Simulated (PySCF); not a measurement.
Gas-phase reaction: Ag₂ = 2 Ag

Method: PySCF energies (xtb for GFN2) plus ideal-gas RRHO corrections (1 bar). † marks an energy on the PBE0/def2-TZVP geometry and frequencies; other levels use their own. CCSD(T) freezes the core. Open shells (unrestricted): Ag (multiplicity 2); the rest are closed-shell singlets. GFN2 has no spin-polarisation term. Ag: scalar-relativistic def2 core potential, no spin-orbit coupling. CCSD(T) isn't extrapolated to the basis-set limit.

ωB97X-V/def2-TZVP† gives ΔH°(298 K) = 146 kJ.

Q: What do GFN2-xTB, CCSD(T)/def2-SVP†, PBE0/def2-TZVP give?

A: GFN2-xTB: 487 kJ; CCSD(T)/def2-SVP†: 158 kJ; PBE0/def2-TZVP: 149 kJ. For scale, ΔH°(298 K) is 146 kJ at this level, 162 kJ at ωB97M-V/def2-TZVP†, and runs from 38 to 487 kJ over the 18 levels computed.
